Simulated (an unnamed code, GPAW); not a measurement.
## Photoemission of Ge(111) with GeH3 on 25 % of the top atoms and H on the rest

What would XPS and angle-resolved spectra of Ge(111) with GeH3 on 25 % of the top atoms and H on the rest look like?

Main program and level: the unnamed code and GPAW 26.7.0; DFT, PBE, plane-wave PAW, default files, scalar-relativistic, in the first sound run; inputs show where later runs differ.

### Step 1. The structure

The cell holds 35 atoms: 10 H and 25 Ge. Its edges and angles: a = 8.004 Å, b = 8.004 Å, c = 25.764 Å, α = 90.0°, β = 90.0°, γ = 60.0°. It derives from Ge. How the cell was made: terminated face; group: GeH3; share of top atoms: 0.25; rest: H; oxygen in back bonds: 0; lower face: H. Regions: ad, 7 atoms (1 Ge and 6 H); L1, 4 atoms (4 Ge); L2, 4 atoms (4 Ge); L3, 4 atoms (4 Ge); mid, 4 atoms (4 Ge); rest, 12 atoms (8 Ge and 4 H). Vacuum lies along c.

### Step 2. Bands by layer

The main run: bands along the zone's path, each state's share in the top and middle regions, the DOS and the planar potential. The cell holds 4 small cells, so the bands are unfolded.

input.yaml

```yaml
crystal:
  lattice:
    - [8.004448763, 0.0, 0.0]
    - [4.0022243815, 6.9320559721, 0.0]
    - [0.0, 0.0, 25.7635756781]
  atoms:
    - { symbol: H, position: [0.0014818371, 0.1801720675, 0.7374929536] }
    - { symbol: H, position: [0.8183460955, 0.0014818371, 0.7374929536] }
    - { symbol: H, position: [0.1801720675, 0.8183460955, 0.7374929536] }
    - { symbol: Ge, position: [0.0, 0.0, 0.7169395184] }
    - { symbol: H, position: [0.499195747, -0.0001170137, 0.6799554108] }
    - { symbol: H, position: [-0.0001170137, 0.5009212667, 0.6799554108] }
    - { symbol: H, position: [0.5009212667, 0.499195747, 0.6799554108] }
    - { symbol: Ge, position: [0.0, 0.0, 0.6214693654] }
    - { symbol: Ge, position: [0.5000684666, -0.0001014398, 0.6195833407] }
    - { symbol: Ge, position: [-0.0001014398, 0.5000329732, 0.6195833407] }
    - { symbol: Ge, position: [0.5000329732, 0.5000684666, 0.6195833407] }
    - { symbol: Ge, position: [0.8337122717, 0.332407322, 0.5883298681] }
    - { symbol: Ge, position: [0.3333333333, 0.3333333333, 0.5882160214] }
    - { symbol: Ge, position: [0.8338804062, 0.8337122717, 0.5883298681] }
    - { symbol: Ge, position: [0.332407322, 0.8338804062, 0.5883298681] }
    - { symbol: Ge, position: [0.8334599788, 0.3331257448, 0.4923275409] }
    - { symbol: Ge, position: [0.3333333333, 0.3333333333, 0.4922853729] }
    - { symbol: Ge, position: [0.8334142765, 0.8334599788, 0.4923275409] }
    - { symbol: Ge, position: [0.3331257448, 0.8334142765, 0.4923275409] }
    - { symbol: Ge, position: [0.1666964513, 0.1666648197, 0.4594967496] }
    - { symbol: Ge, position: [0.666638729, 0.1666964513, 0.4594967496] }
    - { symbol: Ge, position: [0.1666648197, 0.666638729, 0.4594967496] }
    - { symbol: Ge, position: [0.6666666667, 0.6666666667, 0.4595250049] }
    - { symbol: Ge, position: [0.1666666667, 0.1666666667, 0.363573393] }
    - { symbol: Ge, position: [0.6666666667, 0.1666666667, 0.363573393] }
    - { symbol: Ge, position: [0.1666666667, 0.6666666667, 0.363573393] }
    - { symbol: Ge, position: [0.6666666667, 0.6666666667, 0.363573393] }
    - { symbol: Ge, position: [0.0, 0.0, 0.331863873] }
    - { symbol: Ge, position: [0.5, 0.0, 0.331863873] }
    - { symbol: Ge, position: [0.0, 0.5, 0.331863873] }
    - { symbol: Ge, position: [0.5, 0.5, 0.331863873] }
    - { symbol: H, position: [0.0, 0.0, 0.271701416] }
    - { symbol: H, position: [0.5, 0.0, 0.271701416] }
    - { symbol: H, position: [0.0, 0.5, 0.271701416] }
    - { symbol: H, position: [0.5, 0.5, 0.271701416] }
kpoints:
  mp_grid: { grid: [3, 3, 1] }
scf:
  occupations: { method: fermi_dirac, width: 0.02 }
  n_extra_bands: 42
hamiltonian:
  xc: pbe
  pseudopotentials: { kind: paw }
output:
  forces: true
  write_potential: true
  volumetric_format: []
  dos:
    projected:
      site_lists:
        adsorbate: [3, 0, 1, 2, 4, 5, 6]
        layer_1: [7, 8, 9, 10]
        layer_2: [11, 12, 13, 14]
        layer_3: [15, 16, 17, 18]
        middle: [19, 20, 21, 22]
        other_layers: [23, 24, 25, 26, 27, 28, 29, 30, 31, 32, 33, 34]
    de: 0.05
    e_range: [-30, 12]
    method: { smearing: { sigma: 0.12, scheme: gaussian } }
  eigenstates:
    kpoints:
      - [0.33333333, -0.33333333, 0.0]
      - [0.25, -0.375, 0.0]
      - [0.16666667, -0.41666667, 0.0]
      - [0.08333333, -0.45833333, 0.0]
      - [0.0, 0.5, 0.0]
      - [-0.08333333, 0.45833333, 0.0]
      # [... 29 more points ...]
      - [0.25, 0.5, 0.0]
      - [0.29166667, -0.41666667, 0.0]
    e_range: [-8.0, 6.0]
    unfold:
      supercell_matrix: [[2, 0, 0], [0, 2, 0], [0, 0, 1]]
      layers:
        axis: 3
        edges: [0.116443, 0.354415, 0.417814, 0.591381, 0.650709, 0.892748]
efield:
  axis: 3
  dipole_correction: true
```

On the command line:

```bash
dft run input.yaml --threads 8 --pin off --max-ram 24576MiB --backend cpu --events-out ev --progress --plain --runs-dir out
```

Numbers of over 12 decimals in the logs are rounded to 6 here.

What it wrote:

```text
scf.n_extra_bands = 42 over 180 filled bands (N_el = 360.0): the run solves 222 bands
Engine: dft, aarch64-unknown-linux-gnu
Pseudopotentials: kind: paw
Pseudopotential: H, paw, valence charge 1, recommended cutoff 420 eV (normal), H.paw
Pseudopotential: Ge, paw, valence charge 14, recommended cutoff 420 eV (normal), Ge.paw
Functional definition: PBE
  parameter kappa = 0.804
  parameter beta = 0.066725
  exchange = pbe_x(kappa = kappa, mu = beta*pi^2/3)
  correlation = pbe_c(beta = beta)
Crystal: 35 atoms, lattice volume = 1429.551 Å³
Basis set: ecut = 420 eV, 27981 PW (Γ), exchange–correlation on 108×108×360 points (8 copies of the dense FFT grid, shifted against one another)
Bands: 222, of which v1, the nominal top of the filled ones, is band 180 counted from 1 (179 counted from 0)
Symmetry: 3 space group operations
Space group: P3 (ITA 143), of the structure as read, at distance tolerance 1.1e-4 Å
k-points: 3 of 9 (time reversal used)
Non-local potential: H, projectors of the file, l = 0: 2, l = 1: 1
Non-local potential: Ge, projectors of the file, l = 0: 2, l = 1: 2, l = 2: 3, l = 3: 1
PAW form: soft (Blöchl's): semilocal exchange-correlation on the pseudo side does not see the compensation charge
PAW one-centre angular grid: H, 110 points (default); XC on 64 Gauss nodes
PAW one-centre angular grid: Ge, 590 points (default); XC on 64 Gauss nodes
Initial density: superposition of atomic densities (neutral atoms: chi_scale 0, normalization atom), corrected by the library's trained network
Initial wavefunctions: pseudopotential atomic-orbital guess
Functional: x = pbe(κ = 0.804, μ = 0.219515), c = pbe(β = 0.066725)
SCF iter   1: F=—  HF=-107530.668778 eV  |F-HF|=—  |Δ(HF+E_count)|=         —  Δρ=1.17e-3  dr2=6.93e-2  ethr=1.77e-3  p=-0.042 e·Å  D=-5.34e-3 V/Å  ΔV_dip=0.14 eV  dr2_dipole=1.27e-2  V_vac-E_F(+/−)=4.32/4.18 eV  ⟨swp⟩=6.0  Hψ=2423  notcnv=0  defer=41
efield: sawtooth ramp at fractional position 0.9546 (placed from the atoms, in the widest stretch of the axis that holds none; the zero of the levels goes with the place), width 0.1000; the density the first Hamiltonian is built on has a dipole p = -0.042 e·Å; the dipole correction subtracts the counter field D = -5.34e-3 V/Å, which shifts the + side's vacuum level by +0.14 eV against the − side's; the planar-averaged density in the ramp window peaks in size at 3.0e-5 e/Å³
preconditioner: auto → Resta (q_TF=auto, 2.168 Å⁻¹)  ε∞=1.7  [insulator: Δε(μ)=0.596 eV  Ē_g=22.161 eV  σ=0.020 eV  W_gap=1.00  n_scr=250 (ndim 8)  ℏωp=18.6 eV  f_vac=0.540  D(μ)=0.00/eV (n_scr^D=0)  ε∞_Penn≈1.7  vacuum switching on, ρ_ref=3.6e-2 e/Å³]
SCF iter   2: F=—  HF=-107530.666311 eV  |F-HF|=—  |Δ(HF+E_count)|=   2.47e-3  Δρ=7.91e-4  dr2=1.16e-1  ethr=1.92e-5  p=0.105 e·Å  D=1.33e-2 V/Å  ΔV_dip=-0.34 eV  dr2_dipole=5.95e-2  V_vac-E_F(+/−)=4.00/4.34 eV  ⟨swp⟩=4.0  Hψ=1410  notcnv=0  defer=104
SCF iter   3: F=—  HF=-107530.658249 eV  |F-HF|=—  |Δ(HF+E_count)|=   8.06e-3  Δρ=5.42e-4  dr2=5.57e-2  ethr=1.92e-5  p=-0.048 e·Å  D=-6.10e-3 V/Å  ΔV_dip=0.16 eV  dr2_dipole=2.93e-2  V_vac-E_F(+/−)=4.18/4.02 eV  ⟨swp⟩=3.3  Hψ=707  notcnv=0  defer=104
SCF iter   4: F=—  HF=-107530.653099 eV  |F-HF|=—  |Δ(HF+E_count)|=   5.15e-3  Δρ=3.40e-4  dr2=8.23e-3  ethr=1.55e-5  p=-0.004 e·Å  D=-5.42e-4 V/Å  ΔV_dip=0.01 eV  dr2_dipole=1.39e-3  V_vac-E_F(+/−)=4.05/4.04 eV  ⟨swp⟩=2.0  Hψ=746  notcnv=0  defer=104
SCF iter   5: F=—  HF=-107530.652882 eV  |F-HF|=—  |Δ(HF+E_count)|=   2.17e-4  Δρ=1.30e-4  dr2=5.76e-4  ethr=2.29e-6  p=0.002 e·Å  D=2.28e-4 V/Å  ΔV_dip=-0.01 eV  dr2_dipole=1.94e-4  V_vac-E_F(+/−)=4.05/4.05 eV  ⟨swp⟩=2.0  Hψ=708  notcnv=0  defer=104
SCF iter   6: F=—  HF=-107530.653093 eV  |F-HF|=—  |Δ(HF+E_count)|=   2.11e-4  Δρ=5.09e-5  dr2=5.47e-5  ethr=1.60e-7  p=0.006 e·Å  D=7.05e-4 V/Å  ΔV_dip=-0.02 eV  dr2_dipole=1.49e-6  V_vac-E_F(+/−)=4.02/4.04 eV  ⟨swp⟩=2.0  Hψ=664  notcnv=0  defer=104
SCF iter   7: F=—  HF=-107530.652493 eV  |F-HF|=—  |Δ(HF+E_count)|=   6.00e-4  Δρ=1.52e-5  dr2=4.72e-6  ethr=1.52e-8  p=0.005 e·Å  D=6.15e-4 V/Å  ΔV_dip=-0.02 eV  dr2_dipole=2.59e-7  V_vac-E_F(+/−)=4.02/4.04 eV  ⟨swp⟩=2.0  Hψ=765  notcnv=0  defer=104
SCF iter   8: F=—  HF=-107530.652497 eV  |F-HF|=—  |Δ(HF+E_count)|=   3.36e-6  Δρ=7.59e-6  dr2=8.58e-7  ethr=1.31e-9  p=0.005 e·Å  D=6.68e-4 V/Å  ΔV_dip=-0.02 eV  dr2_dipole=5.68e-9  V_vac-E_F(+/−)=4.02/4.04 eV  ⟨swp⟩=2.0  Hψ=727  notcnv=0  defer=104
SCF iter   9: F=-107530.652499 eV  HF=-107530.652499 eV  |F-HF|=1.39e-7  |Δ(HF+E_count)|=   1.87e-6  Δρ=2.09e-6  dr2=5.77e-8  ethr=2.78e-11  p=0.005 e·Å  D=6.70e-4 V/Å  ΔV_dip=-0.02 eV  dr2_dipole=5.12e-10  V_vac-E_F(+/−)=4.02/4.04 eV  ⟨swp⟩=15.0  Hψ=5214  notcnv=0
SCF 1 converged in 9 iterations: F = -107530.652499 eV  dr2 = 5.77e-8
  greatest PAW one-centre occupation: 0.998 electrons in one spin orbital (limit 2), on the Ge atom at site 3 (counted from 0), in its partial waves of l = 2
NSCF: frozen V_eff on 37 k-points
efield: sawtooth ramp at fractional position 0.9546 (kept from the solve that this one continues, or follows in the run), width 0.1000; the density the first Hamiltonian is built on has a dipole p = 0.005 e·Å; the dipole correction subtracts the counter field D = 6.70e-4 V/Å, which shifts the + side's vacuum level by -0.02 eV against the − side's; the planar-averaged density in the ramp window peaks in size at 2.3e-5 e/Å³
WARN: The output density's exchange-correlation potential varies sharply where the density is thin. Do not read a vacuum level from v_tot or v_xc, or from such a field of the output density. On a cell that repeats whose density bears no net charge and no dipole along the vacuum's axis use v_es (v_loc + v_h of the components); under efield.dipole_correction with no amplitude use v_es + v_field, which holds any externa [...]
SCF converged after 9 iterations
Free energy (F): -107530.652499 eV
Harris-Foulkes:  -107530.652499 eV  (|F-HF|=1.39e-7)
Internal energy: -107530.652499 eV  (E = F + TS)
E sigma→0 (E₀):  -107530.652499 eV
Entropy (-TS):   -0.000000 eV (-0.000 meV/atom)
Fermi energy:    1.137867 eV
Dipole field:    D = 0.000658 V/Å  (p = 0.005202 e·Å, saw-weighted, corrected)
Work function:   Φ+ = 4.0235 eV   Φ− = 4.0405 eV
Levels:          The Fermi level and band energies are counted from a zero that moves with the ramp; work functions are not
--- Per-component energies (eV) ---
  E_band       = -6404.963185
  E_kinetic    = 2914.183419
  E_local      = -379051.883566  (includes V_loc(G=0)·N_el)
  E_nonlocal   = 10488.882623
  E_hartree    = 184408.597769
  E_xc         = -1972.592813
  E_vxc        = -1722.578099  (∫ρ·V_xc dr)
  E_paw        = -50513.474247  (= ΣΔE_a)
  E_vpaw       = -7850.898058  (= ΣTr[D̂ρ^β])
  E_aug_tail   = -0.004332  (compensation charges beyond the density's cutoff)
  E_efield     = 0.000002  (sawtooth field / dipole correction)
  E_vefield    = 0.107968  (∫n·V_field dr)
  E_ewald      = 126195.638647
  E_smearing   = -0.000000  (= −TS)
  E_closure    = 0.000000  (closes the sum)
  Σ components = -107530.652499   (vs F -107530.652499, Δ=0.00e0)
--- Forces (eV/Å), atoms counted from 1 ---
  atom   1  H     -0.00778924    -0.02003277    -0.00053475
  atom   2  H      0.02124351     0.00327071    -0.00053475
  atom   3  H     -0.01345427     0.01676207    -0.00053475
  atom   4  Ge     0.00000000     0.00000000     0.00651795
  atom   5  H      0.00085190     0.00541633     0.02251272
  atom   6  H      0.00426473    -0.00344593     0.02251272
  atom   7  H     -0.00511663    -0.00197040     0.02251272
  atom   8  Ge    -0.00000000    -0.00000000     0.01477239
  atom   9  Ge    -0.00130482    -0.00585320    -0.02418501
  atom  10  Ge    -0.00441661     0.00405660    -0.02418501
  atom  11  Ge     0.00572143     0.00179659    -0.02418501
  atom  12  Ge     0.00018795    -0.00411931     0.00212763
  atom  13  Ge    -0.00000000     0.00000000     0.01385175
  atom  14  Ge     0.00347345     0.00222243     0.00212763
  atom  15  Ge    -0.00366140     0.00189688     0.00212763
  atom  16  Ge     0.00056010     0.00278086     0.01436989
  atom  17  Ge    -0.00000000    -0.00000000     0.01833167
  atom  18  Ge    -0.00268835    -0.00090537     0.01436989
  atom  19  Ge     0.00212824    -0.00187549     0.01436989
  atom  20  Ge    -0.00296990    -0.00207091    -0.02156689
  atom  21  Ge     0.00327841    -0.00153655    -0.02156689
  atom  22  Ge    -0.00030852     0.00360746    -0.02156689
  atom  23  Ge    -0.00000000     0.00000000    -0.00439878
  atom  24  Ge     0.00120703     0.00058546    -0.05460167
  atom  25  Ge    -0.00111053     0.00075259    -0.05460167
  atom  26  Ge    -0.00009650    -0.00133805    -0.05460167
  atom  27  Ge    -0.00000000    -0.00000000    -0.05268729
  atom  28  Ge    -0.00000000     0.00000000     0.14210145
  atom  29  Ge    -0.00011756     0.00279982     0.14099603
  atom  30  Ge     0.00248349    -0.00129810     0.14099603
  atom  31  Ge    -0.00236593    -0.00150172     0.14099603
  atom  32  H     -0.00000000     0.00000000    -0.09287611
  atom  33  H      0.00016443    -0.00021537    -0.09432489
  atom  34  H     -0.00026873    -0.00003472    -0.09432489
  atom  35  H      0.00010430     0.00025008    -0.09432489
  max |Σ_I F_I| component: 7.79e-6 eV/Å
--- Band table (eV) ---
  k-point 0: bands = [... 176 lower, 0.3101, 0.3101, 0.8356, 0.8356, 1.4263, 1.6648, 1.7572, 1.8434, ... 38 higher]
  k-point 1: bands = [... 176 lower, -0.4185, -0.3354, -0.2111, 0.3710, 2.0594, 2.1417, 2.5368, 2.5806, ... 38 higher]
  k-point 2: bands = [... 176 lower, -1.2072, -0.4925, -0.4695, -0.3869, 3.0394, 3.0693, 3.0863, 3.1560, ... 38 higher]
```

It took 7.4 min on 8 threads of Arm Neoverse V2, shared host; peak memory 16 GiB.

The column dr2 measures how far the density is from self-consistency, as an energy; F and HF (Harris–Foulkes) agree once it is small.

This step gave:

- free energy: -107530.6525 eV
- Fermi energy: 1.138 eV
- symmetry operations: 3
- gap on the k-mesh: 0.5907 eV
- zero of energy: valence-band maximum
- share of occupied states in no projected shell: 0.0023 of the occupied states in the window
- ionisation potential, upper face: 4.325 eV
- upper vacuum level less the lowest empty level (Kohn–Sham affinity): 3.735 eV
- ionisation potential, lower face: 4.343 eV

A(k,E), total over k along the path and E. Zero: valence-band maximum.

Values in eV⁻¹, 12 rows by 16 columns, each cell a mean:
```
2.01 2.97 3.86 3.54 3.93 4.17 2.86 3.26 4.42 3.53 2.74 2.37 2.24 2.03 2.85 2.21
1.22 1.37 2.31 3.40 2.56 3.51 5.23 4.87 3.50 1.93 1.50 1.70 1.79 2.19 2.05 1.23
2.50 2.41 2.35 2.69 4.04 2.86 1.53 1.59 2.15 1.56 1.19 0.76 0.40 1.55 2.26 2.46
0.22 0.24 0.21 0.19 0.30 1.76 1.70 2.30 1.74 2.10 2.47 2.85 3.21 2.14 0.61 0.24
0.06 0.06 0.07 0.08 0.12 0.39 2.43 1.21 0.28 0.16 0.20 0.28 0.29 0.12 0.07 0.06
0.07 0.08 0.12 0.39 1.30 2.88 3.98 3.66 2.14 1.15 0.70 0.26 0.19 0.12 0.08 0.07
0.55 0.93 1.06 2.21 2.71 2.70 1.32 2.03 2.73 2.58 2.53 2.52 2.36 1.72 0.93 0.53
2.18 2.13 3.17 2.24 2.07 0.79 0.27 0.30 1.52 1.58 1.56 1.92 2.15 2.62 2.27 2.20
3.45 3.40 2.27 1.91 1.12 1.07 1.03 1.05 1.05 1.57 1.85 1.86 1.93 2.20 3.27 3.45
0.84 0.56 0.48 0.94 0.72 0.27 0.21 0.23 0.37 1.02 0.68 0.54 0.46 0.45 0.52 0.83
0.11 0.15 0.84 0.79 0.84 0.84 0.83 0.83 0.84 0.81 0.88 0.31 0.10 0.10 0.11 0.11
0.58 1.16 1.01 1.02 0.90 0.88 0.86 0.86 0.87 0.96 1.02 1.32 1.10 1.05 0.91 0.51
```
Columns: k along the path (Å⁻¹) from 0 to 2.48; rows upwards: E (eV) from -7.40 to 5.02.

A(k,E), top over k along the path and E. Zero: valence-band maximum.

Ten even steps from '0' (0.01 eV⁻¹) to '9' (1.00 eV⁻¹), each cell a mean:
```
444457999865556787765555565444
666764446677777667875545435666
444344554443333454433344444444
111111222467776432111111111111
322222233311111221111000001233
111111111110001121111111122211
000000000011011001111111110000
000000000000110000000000000000
000000000000000000000000000000
000000000000000000000000000000
000000000111011100000000000000
000001111111111111110000000000
000000111110000110001111111100
111222221100000011111000011111
333221111011111012212222212233
554444322233333222234444455455
777766555544444555566788887777
000000110000000001100000000000
000000000000000000000000000000
000000012222222221100000000000
000001100000000000110000000000
000000011111011111100000000000
```
Columns: k along the path (Å⁻¹) from 0 to 2.48; rows upwards: E (eV) from -7.40 to 5.02.

A(k,E), middle over k along the path and E. Zero: valence-band maximum.

Ten even steps from '0' (0.02 eV⁻¹) to '9' (2.40 eV⁻¹), each cell a mean:
```
114655556631012443122222222331
222464422456666445443333333322
111125434465655763222333343311
001223553257776212210000014100
654445679732222321122000022456
233321112540002564222332465332
000000000034135213555566620000
000000000003650000001122000000
000000000001421000000000000000
000000000135553320000000000000
000000023458887323321000000000
000122245565346654333333200000
233212543330002333444444453322
443467533300000222334444433344
234442122000000022112334465432
334322210111111101211111113333
433110012100000122011111111344
000000120000000001200000000000
000002200000000000120000000000
000021011111111111012000000000
000311100000000000011310000000
123110122111111122211234444321
```
Columns: k along the path (Å⁻¹) from 0 to 2.48; rows upwards: E (eV) from -7.40 to 5.02.

A(k,E), bottom over k along the path and E. Zero: valence-band maximum.

Ten even steps from '_' (0.01 eV⁻¹) to '@' (1.74 eV⁻¹), each cell a mean:
```
::::--======++++++++::......::--**==::::::::::::::::------::
==----==++==----==**##++==++**##++++**++==----::::::::==----
..::::::--++++======**%%@@@@##**++--::::::::----------::::..
______......--==::::--======--::........____________::..____
::::::::::::----++++::........::..........________::..::::::
..........______..::--______::====--::::::::::::----::......
____________________..--..::--....::::----------::..________
______________________..==::______________......____________
______________________..::..________________________________
__________________..::--++==::....__________________________
______________..::--==++--==++--::......____________________
________......--==::--::..::------==----::::......__________
........__..----..::::______..::......::----------::::......
::....::--==--..::::__________..::..............::::......::
::::::==--....::::______________..--..............::==--::::
****++--------::____..........____..----::::::::::::--==****
::::::::....____....__________....____..::------------::::::
______________..____________________________________________
______________________________________..____________________
______________..::::::::::::::::::::..__..__________________
______..__....______________________..::....________________
__........__............................................____
```
Columns: k along the path (Å⁻¹) from 0 to 2.48; rows upwards: E (eV) from -7.40 to 5.02.

Peaks of A(k,E) at the labelled points: for each region the eleven nearest the zero at most, each over 6 % of that point's highest, and the highest may be left out; weight and spread sum the levels within three half widths or 0.3 eV, so near peaks share levels. Peaks of the spectral function, the first 40 of 129 rows:

```csv
point,weight on,E (eV),A (1/eV),weight near the peak,rms spread of levels (eV)
K,total,-4.32,4.911,1.549,0.036
K,total,-3.92,6.876,2.623,0.078
K,total,-3.44,2.168,0.547,0.069
K,total,-3.12,2.732,0.723,0
K,total,-2.4,6.616,2.087,0.02
K,total,2.28,6.305,2.915,0.111
K,total,3.64,1.686,0.857,0.137
K,total,4.12,4.172,1.628,0.089
K,total,4.44,1.77,1.075,0.205
K,total,4.76,2.189,0.954,0.143
K,total,5.04,1.524,1.022,0.165
K,top,-4.32,1.294,0.503,0.054
K,top,-3.76,0.806,0.351,0.112
K,top,-3.12,0.598,0.172,0
K,top,-2.4,0.303,0.104,0.06
K,top,2.26,0.699,0.307,0.112
K,top,2.82,0.142,0.064,0.133
K,top,3.34,0.2,0.101,0.136
K,top,3.66,0.531,0.285,0.138
K,top,4.1,1.113,0.474,0.102
K,top,4.42,0.4,0.198,0.18
K,top,5.04,0.683,0.361,0.141
K,middle,-4.32,2.139,0.658,0.016
K,middle,-3.92,1.403,0.477,0.071
K,middle,-3.42,0.724,0.172,0.047
K,middle,-3.12,1.189,0.328,0
K,middle,-2.4,3.398,1.072,0.015
K,middle,2.28,2.991,1.42,0.113
K,middle,3.64,0.361,0.171,0.14
K,middle,4.12,0.911,0.339,0.081
K,middle,4.44,0.414,0.214,0.211
K,middle,4.76,0.634,0.254,0.127
K,bottom,-4.32,0.661,0.165,0.01
K,bottom,-3.92,2.022,0.797,0.076
K,bottom,-3.44,0.673,0.159,0.025
K,bottom,-3.12,0.441,0.103,0
K,bottom,-2.4,1.07,0.331,0.008
K,bottom,2.28,1.048,0.472,0.107
K,bottom,3.64,0.393,0.201,0.132
K,bottom,4.14,1.166,0.473,0.115
```

(Continued in part 2 of 3.)

[Logs are printed without paths, hosts, clocks, repeated set-up lines and the standing remarks that a program may print on its own settings, such as how far it seeks lower states.]

[Hosts, paths, dates, database ids (printed as entryN), source tags and the programs' standing remarks are cut or masked in the printed files.]

[Maps of the electrostatic potential energy from the unnamed code leave out the sawtooth potential of an applied field or a dipole correction, so their vacuum need not be flat; work functions include it.]
